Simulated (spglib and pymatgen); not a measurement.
Simulated powder pattern, Fe Kα, λ = 1.93735 Å (kinematic, ideal powder, no thermal factors, no anomalous dispersion; the 14 strongest lines at most, above 1 %, up to 2θ = 90°):

| 2θ (°) | I/Imax (%) |
|---|---|
| 16.56 | 51 |
| 29.98 | 34 |
| 32.17 | 59 |
| 33.53 | 49 |
| 34.08 | 100 |
| 35.68 | 97 |
| 36.03 | 81 |
| 37.13 | 60 |
| 38.02 | 32 |
| 40.47 | 75 |
| 43.33 | 55 |
| 44.07 | 37 |
| 48.94 | 86 |
| 57.26 | 38 |

**Question.** Pick the candidate that matches the pattern.
A) Ag3SBr, Cmcm (No. 63), a = 9.9790 Å, b = 9.7977 Å, c = 9.9171 Å, α = β = γ = 90.00°
B) Rb2AgI3, Pnma (No. 62), a = 10.3724 Å, b = 4.9326 Å, c = 20.1009 Å, α = β = γ = 90.00°
C) Rb4CdBr6, R-3c, hexagonal axes (No. 167), a = b = 13.1130 Å, c = 16.3445 Å, α = β = 90.00°, γ = 120.00°
D) Rb2AgBr3, Pnma (No. 62), a = 9.6489 Å, b = 4.6771 Å, c = 18.7566 Å, α = β = γ = 90.00°

**Answer.** D, Rb2AgBr3, Pnma (No. 62), a = 9.6489 Å, b = 4.6771 Å, c = 18.7566 Å, α = β = γ = 90.00°

Other candidates: Ag3SBr, DFT-relaxed, Materials Project mp-1105645; Rb2AgI3, DFT-relaxed, Materials Project mp-23399; Rb4CdBr6, DFT-relaxed, Materials Project mp-28315.

Structure: Materials Project mp-567714, relaxed with DFT. By spglib and pymatgen, symprec 0.01 Å.
